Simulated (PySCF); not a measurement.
Gas-phase reaction: 2 SnH3Cl → SnH2Cl2 + H2 + SnH2

Computed with PySCF (xtb for GFN2) and rigid-rotor harmonic-oscillator thermochemistry at 1 bar. † marks an energy on the PBE0/def2-TZVP geometry and frequencies; other levels use their own. MP2 freezes the core. All species are closed-shell singlets. Sn: scalar-relativistic def2 core potential, no spin-orbit coupling. SnH3Cl, SnH2Cl2, SnH2: computed as isolated molecules; such fragments, hydroxides, amides, oligomers or adducts are transient or little studied in the gas. MP2 isn't extrapolated to the basis-set limit.

GFN2-xTB gives ΔH°(298 K) = -9 kJ.

Question: What do ωB97M-V/def2-TZVP†, PBE/def2-SVP, MP2/def2-TZVPP† give?

Answer: ωB97M-V/def2-TZVP†: 89 kJ; PBE/def2-SVP: 81 kJ; MP2/def2-TZVPP†: 88 kJ. For scale, ΔH°(298 K) is -9 kJ at this level, 89 kJ at ωB97M-V/def2-TZVP†, and runs from -9 to 117 kJ over the 18 levels computed († marks an energy on the PBE0/def2-TZVP geometry).
